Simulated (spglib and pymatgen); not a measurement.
Simulated powder pattern, Co Kα, λ = 1.79026 Å (kinematic, ideal powder, no thermal factors, no anomalous dispersion; the 14 strongest lines at most, above 1 %, up to 2θ = 90°):

```tsv
2θ (°)	I/Imax (%)
24.41	5.2
34.79	100
50.02	28
56.42	2.4
62.37	40
73.45	18
78.72	1.2
83.91	19
```

Task: Pick the candidate that matches the pattern.
(A) Ba2TmTaO6, Fm-3m (No. 225), a = b = c = 8.4683 Å, α = β = γ = 90.00°
(B) Ba2LaTaO6, C2/m (No. 12), a = 10.5441 Å, b = 6.0937 Å, c = 6.1706 Å, α = γ = 90.00°, β = 125.19°
(C) Ba2TaBiO6, R-3, hexagonal axes (No. 148), a = b = 6.1513 Å, c = 14.8687 Å, α = β = 90.00°, γ = 120.00°
(D) Ba2TaTlO6, Fm-3m (No. 225), a = b = c = 8.5297 Å, α = β = γ = 90.00°

Result: A, Ba2TmTaO6, Fm-3m (No. 225), a = b = c = 8.4683 Å, α = β = γ = 90.00°

Other candidates: Ba2LaTaO6, DFT-relaxed, Materials Project mp-13055; Ba2TaTlO6, DFT-relaxed, Materials Project mp-1205650; Ba2TaBiO6, DFT-relaxed, Materials Project mp-23092.

Coordinates from mp-1206029 of the Materials Project (computed, not measured). By spglib and pymatgen, symprec 0.01 Å.
